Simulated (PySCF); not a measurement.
C2H4F2Si, SMILES [SiH2](/C=C\F)F. Heavy atoms are numbered as in [F:1]/[CH:2]=[CH:3]\[SiH2:4][F:5]. Hydrogens are named by the atom that carries them.

Coordinates come from a TPSSh-D3(BJ)/def2-SVP optimisation. The structure was generated by enumeration; whether it is a known compound was not checked. Other conformers were not sampled.

Calculation: PBE/def2-TZVP (PySCF).

ESP charges are fitted to the potential on shells at 1.4 to 2.0 van der Waals radii. Atomic charges (e), one atom of each kind:

```tsv
atom	Löwdin	IAO	ESP fit	meta-Löwdin	Mulliken
F1	0.19	-0.25	-0.10	-0.24	-0.15
C2 (CH)	-0.30	0.16	0.01	0.18	0.08
C3 (CH)	-0.31	-0.53	-0.38	-0.44	-0.29
Si4 (SiH2)	0.21	1.06	0.56	0.90	0.48
F5	-0.01	-0.52	-0.27	-0.49	-0.30
H on C2	0.13	0.16	0.16	0.13	0.12
H on C3	0.16	0.19	0.19	0.16	0.14
H on Si4	-0.03	-0.13	-0.08	-0.10	-0.03
```

Computed Mayer and Wiberg (Löwdin basis) orders of the bonds:
```tsv
bond	Mayer	Wiberg
F1–C2	1.09	1.76
C2–C3	1.83	2.13
C3–Si4	0.98	1.13
Si4–F5	1.10	1.71
```
